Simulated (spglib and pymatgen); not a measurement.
```
CELL_PARAMETERS angstrom
      4.74429     0.00000     0.00000
     -2.37215     4.10868     0.00000
      0.00000     0.00000     8.00406
ATOMIC_POSITIONS crystal
  La 0.00000 0.00000 0.00000
  La 0.00000 0.00000 0.50000
  Zn 0.66667 0.33333 0.25000
  Zn 0.33333 0.66667 0.75000
  In 0.66667 0.33333 0.75000
  In 0.33333 0.66667 0.25000
```

Problem. Compute the reciprocal basis b1, b2, b3 (a_i·b_j = 2π δ_ij).

Solution. rows in 1/Å:
```
1.3244  0.7646  0.0000
0.0000  1.5292  0.0000
0.0000  0.0000  0.7850
```

Zone volume 1.590 Å⁻³.

Problem. Reduce the Γ-centred 8×8×4 Monkhorst–Pack mesh by symmetry and time reversal: how many points are left?

Solution. 30 of 256.

Structure: Materials Project mp-1018758, relaxed with DFT. By spglib and pymatgen, symprec 0.01 Å.
